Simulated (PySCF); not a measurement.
Gas-phase reaction: 3 InH + C + 2 CH3 ⇌ 3 InCH3

Energies from PySCF (xtb for GFN2), thermal terms from the rigid-rotor harmonic-oscillator model, ideal gas at 1 bar. † marks an energy on the PBE0/def2-TZVP geometry and frequencies; other levels use their own. MP2 and CCSD(T) freeze the core. Open shells (unrestricted): C (multiplicity 3), CH3 (multiplicity 2); the rest are closed-shell singlets. GFN2 has no spin-polarisation term. Spin-orbit splitting is ignored; it lowers the true energy and changes the entropy of C. In: scalar-relativistic def2 core potential, no spin-orbit coupling. InH, InCH3: computed as isolated molecules; such fragments, hydroxides, amides, oligomers or adducts are transient or little studied in the gas. MP2 isn't extrapolated to the basis-set limit. CCSD(T) isn't extrapolated to the basis-set limit.

```json
[
 {"level": "BLYP/def2-TZVP†", "ΔH°(298 K), kJ": "-1089"},
 {"level": "CCSD(T)/def2-SVP†", "ΔH°(298 K), kJ": "___"},
 {"level": "GFN2-xTB", "ΔH°(298 K), kJ": "-1289"},
 {"level": "HF/def2-TZVP†", "ΔH°(298 K), kJ": "-763"},
 {"level": "MP2/def2-SVP†", "ΔH°(298 K), kJ": "-1138"},
 {"level": "PBE/def2-TZVP†", "ΔH°(298 K), kJ": "-1178"},
 {"level": "PBE0/def2-QZVP†", "ΔH°(298 K), kJ": "___"},
 {"level": "r2SCAN/def2-TZVP†", "ΔH°(298 K), kJ": "___"},
 {"level": "LDA/def2-TZVP†", "ΔH°(298 K), kJ": "___"},
 {"level": "ωB97M-V/def2-TZVP†", "ΔH°(298 K), kJ": "-1142"},
 {"level": "ωB97X-V/def2-TZVP†", "ΔH°(298 K), kJ": "-1141"}
]
```

### Question
What belongs in the gaps?

### Answer

- CCSD(T)/def2-SVP†, ΔH°(298 K), kJ: -1077
- PBE0/def2-QZVP†, ΔH°(298 K), kJ: -1154
- r2SCAN/def2-TZVP†, ΔH°(298 K), kJ: -1119
- LDA/def2-TZVP†, ΔH°(298 K), kJ: -1361
